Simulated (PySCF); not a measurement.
Gas-phase reaction: GeF2 + F2 ⇌ GeF4

Computed with PySCF (xtb for GFN2) and rigid-rotor harmonic-oscillator thermochemistry at 1 bar. † marks an energy on the PBE0/def2-TZVP geometry and frequencies; other levels use their own. MP2 freezes the core. 6-31G* has spherical d functions here. All species are closed-shell singlets. Ge: all electrons, no relativistic terms. MP2 isn't extrapolated to the basis-set limit.

```tsv
level	ΔH°(298 K), kJ
GFN2-xTB	___
HF/6-31G*	-710
HF/def2-TZVP†	___
MP2/def2-SVP†	-722
MP2/def2-TZVPP†	___
PBE/def2-SVP	-610
```

### Question
Some entries are withheld; supply them.

### Answer

- GFN2-xTB, ΔH°(298 K), kJ: -353
- HF/def2-TZVP†, ΔH°(298 K), kJ: -745
- MP2/def2-TZVPP†, ΔH°(298 K), kJ: -735
